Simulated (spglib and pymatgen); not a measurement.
**K5BrCl4 in R-3m**

Space group R-3m, hexagonal axes (No. 166); a = b = 4.5661 Å, c = 56.0014 Å, α = β = 90.00°, γ = 120.00°

```json
[
 {"atom": "K", "site": "6c", "symmetry": "3m", "x": "0.0000", "y": "0.0000", "z": "0.1001"},
 {"atom": "K", "site": "3b", "symmetry": "-3m", "x": "0.0000", "y": "0.0000", "z": "0.5000"},
 {"atom": "K", "site": "6c", "symmetry": "3m", "x": "0.0000", "y": "0.0000", "z": "0.2982"},
 {"atom": "Br", "site": "3a", "symmetry": "-3m", "x": "0.0000", "y": "0.0000", "z": "0.0000"},
 {"atom": "Cl", "site": "6c", "symmetry": "3m", "x": "0.0000", "y": "0.0000", "z": "0.4005"},
 {"atom": "Cl", "site": "6c", "symmetry": "3m", "x": "0.0000", "y": "0.0000", "z": "0.2000"}
]
```

How many optical modes are there at Γ, of which symmetry, and which show in IR and Raman spectra?

Point group -3m, 10 atoms in the primitive cell, 30 modes. Γ = 4A1g + 4Eg + 6A2u + 6Eu. Acoustic: A2u + Eu. IR active: 5A2u + 5Eu. Raman active: 4A1g + 4Eg. Silent: none. (Labels as in phonopy's character tables, standard setting.)

Structure: Materials Project mp-1223752, relaxed with DFT. By spglib and pymatgen, symprec 0.01 Å.
